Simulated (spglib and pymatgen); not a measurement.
Simulated powder pattern, Cu Kα, λ = 1.54184 Å (kinematic, ideal powder, no thermal factors, no anomalous dispersion; the 14 strongest lines at most, above 1 %, up to 2θ = 90°):

```tsv
2θ (°)	I/Imax (%)
27.18	40
33.45	100
33.94	57
35.43	14
35.73	47
40.56	22
41.98	36
42.53	53
55.04	28
59.80	14
62.35	12
62.66	12
66.04	33
78.31	13
```

**Question.** Which structure gives this pattern?
(A) Nd(CoB)2, I4/mmm (No. 139), a = b = 3.5668 Å, c = 9.9318 Å, α = β = γ = 90.00°
(B) Nd(CoSi)2, I4/mmm (No. 139), a = b = 3.9179 Å, c = 9.9728 Å, α = β = γ = 90.00°
(C) Nd2GaCo2, Immm (No. 71), a = 4.3042 Å, b = 5.0673 Å, c = 9.2856 Å, α = β = γ = 90.00°
(D) Nd3GaCo3, Cmcm (No. 63), a = 4.2126 Å, b = 10.2861 Å, c = 13.1692 Å, α = β = γ = 90.00°

**Answer.** C, Nd2GaCo2, Immm (No. 71), a = 4.3042 Å, b = 5.0673 Å, c = 9.2856 Å, α = β = γ = 90.00°

Other candidates: Nd(CoB)2, DFT-relaxed, Materials Project mp-5553; Nd3GaCo3, DFT-relaxed, Materials Project mp-1103877; Nd(CoSi)2, DFT-relaxed, Materials Project mp-4228.

Coordinates from mp-1206412 of the Materials Project (computed, not measured). (spglib and pymatgen; tolerance 0.01 Å.)
